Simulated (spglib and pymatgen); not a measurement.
```
CELL_PARAMETERS angstrom
      3.28413     0.00000     0.00000
     -1.64206     2.84414     0.00000
      0.00000     0.00000    35.73244
ATOMIC_POSITIONS crystal
  Mo 0.00000 0.00000 0.09440
  Mo 0.00000 0.00000 0.46880
  Mo 0.33333 0.66667 0.28190
  Mo 0.33333 0.66667 0.65790
  Se 0.00000 0.00000 0.70450
  Se 0.33333 0.66667 0.04780
  Se 0.33333 0.66667 0.42210
  Se 0.33333 0.66667 0.14110
  Se 0.33333 0.66667 0.51540
  Se 0.00000 0.00000 0.61120
  S  0.00000 0.00000 0.32450
  S  0.00000 0.00000 0.23930
```

Q: Give the reciprocal lattice vectors (with 2π) and the volume of the Brillouin zone.

A: rows in 1/Å:
```
1.9132  1.1046  0.0000
0.0000  2.2092  0.0000
0.0000  0.0000  0.1758
```

Zone volume 0.7432 Å⁻³.

Q: How many irreducible k-points remain of a Γ-centred 18×18×1 mesh, with time reversal?

A: 37 of 324.

Q: Which high-symmetry points and path would a band plot use?

A: One answer among several that fit: the path of Hinuma et al. (seekpath, lattice type hP2): Γ–M, M–K, K–Γ, Γ–A, A–L, L–H, H–A, L–M, H–K.

| point | k1 | k2 | k3 |
|---|---|---|---|
| Γ | 0.0000 | 0.0000 | 0.0000 |
| M | 0.5000 | 0.0000 | 0.0000 |
| K | 0.3333 | 0.3333 | 0.0000 |
| A | 0.0000 | 0.0000 | 0.5000 |
| L | 0.5000 | 0.0000 | 0.5000 |
| H | 0.3333 | 0.3333 | 0.5000 |

Structure: Materials Project mp-1026980, relaxed with DFT. Analysis: spglib and pymatgen, 0.01 Å.
